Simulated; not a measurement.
## By hand: formation energy of AlP (P6₂22) from the elements

This concerns the formation energy of AlP (P6₂22) from the elements. Reaction: P (black phosphorus) + Al (fcc) → AlP (P6₂22). A negative value means that the right-hand side lies lower. The value is per atom of the solid.

AlP (P6₂22), 6 atoms in the cell; this is a structure built by hand that this text hasn't matched to a measured one. Conventional cell: a = b = 3.803 Å, c = 8.619 Å, α = β = 90.00°, γ = 120.00°.

Method: PAW, neutral cells at 0 K with nuclei at rest, on structures from PBE+D3(BJ). The program runs with its default PAW set. Other levels take these structures. The lattices are those relaxed with PBE+D3(BJ), so at other levels the solids can be strained, which adds to the spread. A dispersion term (D3(BJ), or D4 for r2SCAN) was computed beside these levels and is taken off wherever the name lacks it.

Total energies of the cells in eV, at zero smearing width. They compare only within one column; the weights balance every element.

```tsv
cell	atoms	weight	PBE	RPBE
AlP (P6₂22)	6	+4/3	-3882.03650	-3900.49871
P (black phosphorus)	4	−1	-3022.56607	-3035.41483
Al (fcc)	1	−4	-537.49609	-540.42815
```

PBE: 4/3 × (-3882.03650) − (-3022.56607) − 4 × (-537.49609) = -3.498 eV; dividing by 8 atoms gives -0.44 eV/atom.

RPBE: 4/3 × (-3900.49871) − (-3035.41483) − 4 × (-540.42815) = -3.538 eV; dividing by 8 atoms gives -0.44 eV/atom.

What follows from the PBE value: A formula unit of AlP has 2 atoms, so it forms with -0.4373 × 2 = -0.875 eV, or -84.4 kJ/mol at 96.485 kJ/mol per eV.
